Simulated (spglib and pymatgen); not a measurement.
# Pr2Pd2Pb: a form to analyse

```
CELL_PARAMETERS angstrom
      8.02933     0.00000     0.00000
      0.00000     8.02933     0.00000
      0.00000     0.00000     3.83138
ATOMIC_POSITIONS crystal
  Pr 0.32331 0.82331 0.50000
  Pr 0.67669 0.17669 0.50000
  Pr 0.17669 0.32331 0.50000
  Pr 0.82331 0.67669 0.50000
  Pd 0.87761 0.37761 0.00000
  Pd 0.12239 0.62239 0.00000
  Pd 0.62239 0.87761 0.00000
  Pd 0.37761 0.12239 0.00000
  Pb 0.50000 0.50000 0.00000
  Pb 0.00000 0.00000 0.00000
```

Give the reciprocal lattice vectors (with 2π) and the volume of the Brillouin zone.

rows in 1/Å:
```
0.7825  0.0000  0.0000
0.0000  0.7825  0.0000
0.0000  0.0000  1.6399
```

Zone volume 1.004 Å⁻³.

How many irreducible k-points remain of a Γ-centred 3×3×6 mesh, with time reversal?

12 of 54.

Structure: Materials Project mp-672187, relaxed with DFT. (spglib and pymatgen; tolerance 0.01 Å.)
